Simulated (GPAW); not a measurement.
**Screening of a field by 2H-VOSe monolayer**

Aim: the dipole that a field along the normal induces in 2H-VOSe monolayer.

Program: GPAW 26.7.0. Level of theory: GPAW, PAW setups; layer in a repeated cell with vacuum, relaxation of atoms and in-plane cell, in the first sound run; inputs show where later runs differ. Results are calculated unless marked as measured.

Most raw output is cut from this account.

## (1) Set-up

The cell holds 3 atoms: 1 Se, 1 V and 1 O. Cell: a = 3.073 Å, b = 3.073 Å, c = 20.938 Å, α = 90.0°, β = 90.0°, γ = 120.0°. Vacuum lies along c.

## (2) Relaxing the atoms

Forces are removed first; all later runs use this geometry.

Input file run.py:

```python
import json
import numpy as np
from ase import Atoms
from ase.filters import FrechetCellFilter
from ase.optimize import BFGS
from gpaw import GPAW, PW

slab = Atoms(
    ['Se', 'V', 'O'],
    positions=[
        [-0.00000, 1.77403, 9.00000],
        [0.00000, 0.00000, 10.89663],
        [-0.00000, 1.77403, 11.93781]],
    cell=[[3.07271, 0.0, 0.0], [-1.53636, 2.66105, 0.0], [0.0, 0.0, 20.9378]],
    pbc=[True, True, True],
    magmoms=[0.0, 1.0, 0.0])

slab.calc = GPAW(mode=PW(600), xc='PBE', kpts={'size': (12, 12, 1), 'gamma': True},
                 occupations={'name': 'fermi-dirac', 'width': 0.05}, nbands='160%',
                 convergence={'density': 1e-05}, maxiter=200,
                 symmetry={'tolerance': 1e-3}, txt='slab.txt')
result = {}
# The in-plane cell is free; stress needs a cell that repeats along all three vectors
path = []
opt = BFGS(FrechetCellFilter(slab, mask=[1, 1, 0, 0, 0, 1]), maxstep=0.2)
opt.attach(lambda: path.append((slab.get_potential_energy(), slab.positions.tolist(), slab.get_forces().tolist())))
result['relaxed'] = bool(opt.run(fmax=0.02, steps=45))
result['path'] = path
result['cell'] = slab.cell.tolist()
print('in-plane lattice', slab.cell.cellpar().round(4)[[0, 1, 5]])
energy = slab.get_potential_energy()
fermi = slab.calc.get_fermi_level()
v = slab.calc.get_electrostatic_potential().mean((0, 1)) - fermi
n = slab.calc.get_pseudo_density().mean((0, 1))
L = slab.cell[2, 2]
z = np.arange(len(v)) * L / len(v)
low, high = slab.positions[:, 2].min(), slab.positions[:, 2].max()
below, above = np.interp([low - 6.8, high + 6.8], z, v)
slopes = [np.interp(x, z, np.gradient(v, z)) for x in (low - 6.8, high + 6.8)]
eps = np.array([[slab.calc.get_eigenvalues(k, s) for k in range(len(slab.calc.get_ibz_k_points()))]
                for s in range(slab.calc.get_number_of_spins())]) - fermi
top, bottom = eps[eps < 0].max(), eps[eps > 0].min()
dipole = slab.get_dipole_moment()[2]
print(f'energy {energy:.4f} eV, Fermi level {fermi:.4f} eV, dipole {dipole:.5f} e A')
print(f'potential 6.8 A off the faces, from the Fermi level: lower {below:.4f} eV, upper {above:.4f} eV')
print(f'slope of the potential there: lower {slopes[0]:.5f}, upper {slopes[1]:.5f} eV/A')
print(f'nearest levels on the mesh: {top:.4f} and {bottom:.4f} eV')
print('magnetic moment', round(slab.get_magnetic_moment(), 3))
result.update(energy=energy, fermi=fermi, dipole=dipole, below=below, above=above, slopes=slopes, edges=[top, bottom],
              z=z.tolist(), v=v.tolist(), n=n.tolist(), positions=slab.positions.tolist(),
              forces=slab.get_forces(apply_constraint=False).tolist(), moments=slab.get_magnetic_moments().tolist())
json.dump(result, open('result.json', 'w'))
```

Launch:

```
OMP_NUM_THREADS=1 OPENBLAS_NUM_THREADS=1 python run.py
```

Run time: 14 min. Hardware: 1 thread of Arm Neoverse V1, shared host; peak memory 0.61 GiB.

This step gave:

```yaml
dipole_along_the_normal: -0.06832 e·Å
levels_nearest_the_fermi_level_on_the_mesh: -0.008796, 0.05928 eV from the Fermi level
site_moments: -0.03368, 0.5750, 0.03622 μB
sum_of_the_site_moments: 0.5776 μB
```

Table of electrostatic potential energy of an electron (without an applied field's), less the Fermi level, planar mean by z:

z (Å), electrostatic potential energy of an electron (without an applied field's), less the Fermi level, planar mean (eV) and a bar from the least value:
```
      0.0        5.3 #############################
      0.5        5.2 #############################
      1.0        5.2 #############################
      1.5        5.2 #############################
      2.0        5.1 #############################
      2.5        5.1 #############################
      3.0        5.1 #############################
      3.5        5.0 #############################
      4.0        5.0 #############################
      4.5        5.0 #############################
      5.0        4.9 #############################
      5.5        4.9 #############################
      6.0        4.8 #############################
      6.5        4.8 #############################
      7.0        4.7 #############################
      7.5        4.2 ############################
      8.0        2.4 ###########################
      8.5       -5.5 ###################
      9.0      -24.2 
      9.5      -13.7 ##########
     10.0       -4.0 ####################
     10.5      -10.7 #############
     11.0      -16.7 #######
     11.5      -11.0 #############
     12.0       -7.7 ################
     12.5        3.6 ############################
     13.0        5.5 ##############################
     13.5        5.8 ##############################
     14.0        5.8 ##############################
     14.5        5.8 ##############################
     15.0        5.7 ##############################
     15.5        5.7 ##############################
     16.0        5.7 ##############################
     16.5        5.6 ##############################
     17.0        5.6 ##############################
     17.5        5.5 ##############################
     18.0        5.5 ##############################
     18.5        5.5 ##############################
     19.0        5.4 ##############################
     19.5        5.4 ##############################
     20.0        5.4 ##############################
     20.5        5.3 ##############################
```

The pseudo valence density, planar mean oscillates, so the rows of the table below give means over windows of 1 Å about each position, cut where the curve ends. Its maxima inside the range that stand out by 2 % of the span (Å: e/Å³): 8.7: 0.452, 9.6: 0.508, 11.0: 1.88, 11.7: 0.970. Its minima: 9.1: 0.237, 10.1: 0.368, 11.5: 0.917.

The pseudo valence density, planar mean by z; means over each step:

z (Å), pseudo valence density, planar mean (e/Å³) and a bar:
```
        5       0.00 
        6       0.00 
        7       0.01 
        8       0.15 ###
        9       0.37 ########
       10       0.48 ##########
       11       1.40 ##############################
       12       0.70 ###############
       13       0.05 #
       14       0.00 
       15       0.00
```

Site moment by atom:

```csv
atom,site moment (μB)
Se1,-0.034
V2,0.575
O3,0.036
```

The relaxation lowered the energy of the cell by 0.252 eV (energies extrapolated to zero smearing; the optimiser's log prints free energies). The largest force left on a free atom is 0.0088 eV/Å.

## (3) The slab's potential

The work function is the vacuum plateau of the electrostatic potential less the Fermi level; a dipole layer lets the two faces have plateaus of their own.

This step: GPAW, PAW setups; slab in vacuum (GPAW 26.7.0).

The cell differs from the one that the last finished run ended in (c 20.938 → 20.714 Å).

run.py, as its differences from that of step 2:

```diff
@@ -3,4 +3,2 @@
 from ase import Atoms
-from ase.filters import FrechetCellFilter
-from ase.optimize import BFGS
 from gpaw import GPAW, PW
@@ -10,22 +8,15 @@
     positions=[
-        [-0.00000, 1.77403, 9.00000],
-        [0.00000, 0.00000, 10.89663],
-        [-0.00000, 1.77403, 11.93781]],
-    cell=[[3.07271, 0.0, 0.0], [-1.53636, 2.66105, 0.0], [0.0, 0.0, 20.9378]],
-    pbc=[True, True, True],
+        [-0.00000, 1.74423, 9.00000],
+        [0.00000, -0.00000, 10.79602],
+        [-0.00000, 1.74423, 11.71378]],
+    cell=[[3.0211, -0.0, 0.0], [-1.51056, 2.61636, 0.0], [0.0, 0.0, 20.7138]],
+    pbc=[True, True, False],
     magmoms=[0.0, 1.0, 0.0])
 
-slab.calc = GPAW(mode=PW(600), xc='PBE', kpts={'size': (12, 12, 1), 'gamma': True},
+slab.calc = GPAW(mode=PW(500), xc='PBE', kpts={'size': (12, 12, 1), 'gamma': True},
                  occupations={'name': 'fermi-dirac', 'width': 0.05}, nbands='160%',
                  convergence={'density': 1e-05}, maxiter=200,
+                 poissonsolver={'dipolelayer': 'xy'},
                  symmetry={'tolerance': 1e-3}, txt='slab.txt')
 result = {}
-# The in-plane cell is free; stress needs a cell that repeats along all three vectors
-path = []
-opt = BFGS(FrechetCellFilter(slab, mask=[1, 1, 0, 0, 0, 1]), maxstep=0.2)
-opt.attach(lambda: path.append((slab.get_potential_energy(), slab.positions.tolist(), slab.get_forces().tolist())))
-result['relaxed'] = bool(opt.run(fmax=0.02, steps=45))
-result['path'] = path
-result['cell'] = slab.cell.tolist()
-print('in-plane lattice', slab.cell.cellpar().round(4)[[0, 1, 5]])
 energy = slab.get_potential_energy()
```

Run time: 71 s. Hardware: 1 thread; peak memory 0.27 GiB.

Numbers from this step:

* dipole along the normal: -0.05358 e·Å
* levels nearest the Fermi level on the mesh: -0.01056, 0.05884 eV from the Fermi level
* upper work function: 5.920 eV
* lower work function: 4.697 eV
* site moments: -0.03329, 0.5716, 0.03617 μB
* sum of the site moments: 0.5745 μB

Table of electrostatic potential energy of an electron (without an applied field's), less the Fermi level, planar mean by z:

z (Å), electrostatic potential energy of an electron (without an applied field's), less the Fermi level, planar mean (eV) and a bar from the least value:
```
      0.0        5.3 #############################
      0.5        4.7 #############################
      1.0        4.7 #############################
      1.5        4.7 #############################
      2.0        4.7 #############################
      2.5        4.7 #############################
      3.0        4.7 #############################
      3.5        4.7 #############################
      4.0        4.7 #############################
      4.5        4.7 #############################
      5.0        4.7 #############################
      5.5        4.7 #############################
      6.0        4.7 #############################
      6.5        4.7 #############################
      7.0        4.5 #############################
      7.5        4.0 ############################
      8.0        1.4 ##########################
      8.5       -8.9 ################
      9.0      -25.6 
      9.5       -9.9 ###############
     10.0       -4.3 ####################
     10.5      -13.2 ############
     11.0      -15.4 ##########
     11.5      -11.7 #############
     12.0       -4.0 #####################
     12.5        4.4 #############################
     13.0        5.7 ##############################
     13.5        5.9 ##############################
     14.0        5.9 ##############################
     14.5        5.9 ##############################
     15.0        5.9 ##############################
     15.5        5.9 ##############################
     16.0        5.9 ##############################
     16.5        5.9 ##############################
     17.0        5.9 ##############################
     17.5        5.9 ##############################
     18.0        5.9 ##############################
     18.5        5.9 ##############################
     19.0        5.9 ##############################
     19.5        5.9 ##############################
     20.0        5.9 ##############################
     20.5        5.7 ##############################
```

Pseudo valence density, planar mean against z:

```csv
z (Å),"pseudo valence density, planar mean (e/Å³)"
0.00,0
0.58,0
1.15,0
1.73,0
2.30,0
2.69,0
3.26,2.0e-6
3.84,0
4.41,5.2e-6
4.99,1.6e-5
5.56,1.0e-4
6.14,5.7e-4
6.71,0.00331
7.29,0.0192
7.67,0.0614
8.25,0.284
8.82,0.333
9.40,0.511
9.97,0.366
10.55,1.34
11.12,1.26
11.70,0.979
12.27,0.285
12.85,0.0314
13.23,0.00755
13.81,9.4e-4
14.38,1.2e-4
14.96,1.5e-5
15.54,4.0e-6
16.11,0
16.69,0
17.26,0
17.84,0
18.22,0
18.80,0
19.37,0
19.95,0
20.52,0
```

The potential is flat to 9.3e-4 eV/Å where it is read, so the vacuum is wide enough.

## (4) Field on

A uniform field along the normal polarises the slab; the atoms stay fixed, so this is the electronic response alone.

run.py, as its differences from that of step 3:

```diff
@@ -4,2 +4,3 @@
 from gpaw import GPAW, PW
+from gpaw.external import ConstantElectricField
 
@@ -19,2 +20,3 @@
                  poissonsolver={'dipolelayer': 'xy'},
+                 external=ConstantElectricField(-0.2, [0, 0, 1]),
                  symmetry={'tolerance': 1e-3}, txt='slab.txt')
```

The job ended after 4.4 min (1 thread; peak memory 0.49 GiB).

Numbers from this step:

- dipole along the normal: -0.09227 e·Å
- levels nearest the Fermi level on the mesh: -0.007891, 0.05770 eV from the Fermi level
- site moments: -0.03367, 0.5754, 0.03604 μB
- sum of the site moments: 0.5777 μB
- potential below the slab, the applied field's own ramp left out: 4.192 eV from the Fermi level
- potential above the slab, the applied field's own ramp left out: 6.305 eV from the Fermi level

The electrostatic potential energy of an electron (without an applied field's), less the Fermi level, planar mean by z:

```csv
z (Å),"electrostatic potential energy of an electron (without an applied field's), less the Fermi level, planar mean (eV)"
0.0,5.25
0.5,4.19
1.0,4.19
1.5,4.19
2.0,4.19
2.5,4.19
3.0,4.19
3.5,4.19
4.0,4.19
4.5,4.19
5.0,4.19
5.5,4.19
6.0,4.18
6.5,4.16
7.0,4.04
7.5,3.50
8.0,0.981
8.5,-9.26
9.0,-25.9
9.5,-10.0
10.0,-4.36
10.5,-13.2
11.0,-15.3
11.5,-11.5
12.0,-3.68
12.5,4.71
13.0,6.04
13.5,6.26
14.0,6.30
14.5,6.30
15.0,6.30
15.5,6.30
16.0,6.30
16.5,6.31
17.0,6.31
17.5,6.31
18.0,6.31
18.5,6.31
19.0,6.31
19.5,6.31
20.0,6.31
20.5,5.88
```

Force by atom:

```csv
atom,x (eV/Å),y (eV/Å),z (eV/Å),size
Se1,0.0000,0.0000,0.0048,0.0048
V2,-0.0001,0.0002,-0.0544,0.0544
O3,-0.0008,0.0003,0.0223,0.0223
```

The dipole is now -0.0923 e Å, against -0.054 in the run without a field.

## (5) In a field

run.py, as its differences from that of step 4:

```diff
@@ -20,3 +20,3 @@
                  poissonsolver={'dipolelayer': 'xy'},
-                 external=ConstantElectricField(-0.2, [0, 0, 1]),
+                 external=ConstantElectricField(-0.1, [0, 0, 1]),
                  symmetry={'tolerance': 1e-3}, txt='slab.txt')
```

It took 4.2 min on 1 thread; peak memory 0.49 GiB.

This step gave:

```
dipole along the normal                                         : -0.07283 e·Å
levels nearest the Fermi level on the mesh                      : -0.009204, 0.05829 eV from the Fermi level
site moments                                                    : -0.03348, 0.5735, 0.03610 μB
sum of the site moments                                         : 0.5762 μB
potential below the slab, the applied field's own ramp left out : 4.444 eV from the Fermi level
potential above the slab, the applied field's own ramp left out : 6.112 eV from the Fermi level
```

The electrostatic potential energy of an electron (without an applied field's), less the Fermi level, planar mean by z:

```csv
z (Å),"electrostatic potential energy of an electron (without an applied field's), less the Fermi level, planar mean (eV)"
0.0,5.28
0.5,4.44
1.0,4.44
1.5,4.44
2.0,4.44
2.5,4.44
3.0,4.44
3.5,4.44
4.0,4.44
4.5,4.44
5.0,4.44
5.5,4.44
6.0,4.44
6.5,4.41
7.0,4.29
7.5,3.74
8.0,1.20
8.5,-9.09
9.0,-25.7
9.5,-9.96
10.0,-4.33
10.5,-13.2
11.0,-15.3
11.5,-11.6
12.0,-3.82
12.5,4.54
13.0,5.86
13.5,6.07
14.0,6.10
14.5,6.11
15.0,6.11
15.5,6.11
16.0,6.11
16.5,6.11
17.0,6.11
17.5,6.11
18.0,6.11
18.5,6.11
19.0,6.11
19.5,6.11
20.0,6.11
20.5,5.78
```

The dipole is now -0.0728 e Å, against -0.054 in the run without a field.

## (6) Field on

run.py, as its differences from that of step 5:

```diff
@@ -20,3 +20,3 @@
                  poissonsolver={'dipolelayer': 'xy'},
-                 external=ConstantElectricField(-0.1, [0, 0, 1]),
+                 external=ConstantElectricField(-0.05, [0, 0, 1]),
                  symmetry={'tolerance': 1e-3}, txt='slab.txt')
```

Run time: 4.2 min. Hardware: 1 thread; peak memory 0.49 GiB.

## (7) Field on

run.py, as its differences from that of step 6:

```diff
@@ -20,3 +20,3 @@
                  poissonsolver={'dipolelayer': 'xy'},
-                 external=ConstantElectricField(-0.05, [0, 0, 1]),
+                 external=ConstantElectricField(0.05, [0, 0, 1]),
                  symmetry={'tolerance': 1e-3}, txt='slab.txt')
```

Run time: 4.4 min. Hardware: 1 thread; peak memory 0.49 GiB.

Electrostatic potential energy of an electron (without an applied field's), less the Fermi level, planar mean against z:

z (Å), electrostatic potential energy of an electron (without an applied field's), less the Fermi level, planar mean (eV) and a bar from the least value:
```
      0.0        5.3 ##############################
      0.5        4.8 #############################
      1.0        4.8 #############################
      1.5        4.8 #############################
      2.0        4.8 #############################
      2.5        4.8 #############################
      3.0        4.8 #############################
      3.5        4.8 #############################
      4.0        4.8 #############################
      4.5        4.8 #############################
      5.0        4.8 #############################
      5.5        4.8 #############################
      6.0        4.8 #############################
      6.5        4.8 #############################
      7.0        4.7 #############################
      7.5        4.1 ############################
      8.0        1.5 ##########################
      8.5       -8.8 ################
      9.0      -25.5 
      9.5       -9.8 ###############
     10.0       -4.3 ####################
     10.5      -13.2 ############
     11.0      -15.4 ##########
     11.5      -11.8 #############
     12.0       -4.0 #####################
     12.5        4.3 #############################
     13.0        5.6 ##############################
     13.5        5.8 ##############################
     14.0        5.8 ##############################
     14.5        5.8 ##############################
     15.0        5.8 ##############################
     15.5        5.8 ##############################
     16.0        5.8 ##############################
     16.5        5.8 ##############################
     17.0        5.8 ##############################
     17.5        5.8 ##############################
     18.0        5.8 ##############################
     18.5        5.8 ##############################
     19.0        5.8 ##############################
     19.5        5.8 ##############################
     20.0        5.8 ##############################
     20.5        5.6 ##############################
```

[end of part 1 of 2]

[Logs are printed without paths, hosts, clocks, repeated set-up lines and the standing remarks that a program may print on its own settings, such as how far it seeks lower states.]

[Hosts, paths, dates, database ids (printed as entryN), source tags and the programs' standing remarks are cut or masked in the printed files.]
